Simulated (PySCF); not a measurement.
Gas-phase reaction: 4 BHCl₂ + 2 HCl + N₂ → 2 BCl₃.NH₃ + 2 BCl₂

Method: PySCF energies plus ideal-gas RRHO corrections (1 bar). † marks an energy on the PBE0/def2-TZVP geometry and frequencies; other levels use their own. 6-31G* has spherical d functions here. Open shells (unrestricted): BCl₂ (multiplicity 2); the rest are closed-shell singlets. Adducts (BCl₃.NH₃) have no counterpoise correction, and HF, PBE, BLYP, B3LYP and PBE0 lack dispersion. BCl₃.NH₃: computed as isolated molecules; such fragments, hydroxides, amides, oligomers or adducts are transient or little studied in the gas.

HF/6-31G* gives ΔH°(298 K) = 67 kJ.

Question: What do PBE0/def2-SVP†, PBE0/def2-TZVP, LDA/def2-TZVP† give?

Answer: PBE0/def2-SVP†: -72 kJ; PBE0/def2-TZVP: -23 kJ; LDA/def2-TZVP†: -144 kJ. For scale, ΔH°(298 K) is 67 kJ at this level, 28 kJ at ωB97M-V/def2-TZVP†, and runs from -144 to 119 kJ over the 20 levels computed († marks an energy on the PBE0/def2-TZVP geometry).
